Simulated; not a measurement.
Space group P-3m1 (No. 164); a = b = 3.446 Å, c = 6.980 Å, α = β = 90.00°, γ = 120.00°

```json
[
 {"atom": "Ge", "site": "1a", "symmetry": "-3m.", "x": "0.0000", "y": "0.0000", "z": "0.0000"},
 {"atom": "S", "site": "2d", "symmetry": "3m.", "x": "0.3333", "y": "0.6667", "z": "0.2000"}
]
```

In a 2×2×2 supercell of the conventional cell, repeated periodically, the Ge atom at (0.0000, 0.0000, 0.0000) of the first cell is removed; no atom relaxes.

Question: What space group results, and how do the sites split?

Answer: Trigonal, point group -3m (order 12, from 12), Pearson symbol hP23. Geometry alone; nothing is said of energy. Sites in one of the equivalent settings:

Space group P-3m1 (No. 164); a = 6.892 Å, b = 6.892 Å, c = 13.961 Å, α = 90.00°, β = 90.00°, γ = 120.00°

| atom | site | symmetry | x | y | z |
|---|---|---|---|---|---|
| Ge | 1b | -3m. | 0.0000 | 0.0000 | 0.5000 |
| Ge | 3e | .2/m. | 0.0000 | 0.5000 | 0.0000 |
| Ge | 3f | .2/m. | 0.5000 | 0.5000 | 0.5000 |
| S | 6i | .m. | 0.1667 | 0.3333 | 0.1000 |
| S | 6i | .m. | 0.3333 | 0.1667 | 0.4000 |
| S | 2d | 3m. | 0.6667 | 0.3333 | 0.1000 |
| S | 2d | 3m. | 0.3333 | 0.6667 | 0.4000 |

Cell and atoms are relaxed ones (PBE, not spin-polarised, no dispersion term). This is a model phase: the elements were set into a structure type, and it need not exist. Worked out with spglib and pymatgen to 0.01 Å.
